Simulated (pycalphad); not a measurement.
CALPHAD calculation (pycalphad, COST 507 light-alloy database (1999)), 1 atm. The data set is of 1999 and partly superseded.

Problem. How does the equilibrium phase assembly of Cu-74.74Al (wt.%) change on cooling from 2050 K to 550 K?

Solution. 
```json
[
 {"T (K)": "856.6", "phases above": "LIQUID", "phases below": "FCC_A1 + LIQUID"},
 {"T (K)": "820.7", "phases above": "FCC_A1 + LIQUID", "phases below": "ALCU_THETA + FCC_A1"}
]
```
Changes were sought between steps of 75 K, so a narrower field can be missed.

Database names, with the compositions (at.%) that they take in these runs: ALCU_THETA: Al 67 Cu 32. FCC_A1 is fcc.
